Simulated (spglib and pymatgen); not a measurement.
Zr₂(Ni₇B₂)₃ structure problem

Zr2(Ni7B2)3: cubic, a = 10.4962 Å, b = 10.4962 Å, c = 10.4962 Å, α = 90.00°, β = 90.00°, γ = 90.00°.

### Question
Give the spacings of the planes (133) and (-1 1 0) and the angle between them.

### Answer
d(133) = 2.408 Å, d(-1 1 0) = 7.422 Å, angle between normals 71.1°; both lie in the zone [-3 -3 4].

### Question
Give the spacings of the planes (2 0 -1) and (1 1 -1) and the angle between them.

### Answer
d(2 0 -1) = 4.694 Å, d(1 1 -1) = 6.060 Å, angle between normals 39.2°; both lie in the zone [112].

### Question
Give the spacings of the planes (023) and (1 2 -2) and the angle between them.

### Answer
d(023) = 2.911 Å, d(1 2 -2) = 3.499 Å, angle between normals 100.7°; both lie in the zone [-10 3 -2].

Structure: Materials Project mp-5172, relaxed with DFT. (spglib and pymatgen; tolerance 0.01 Å.)
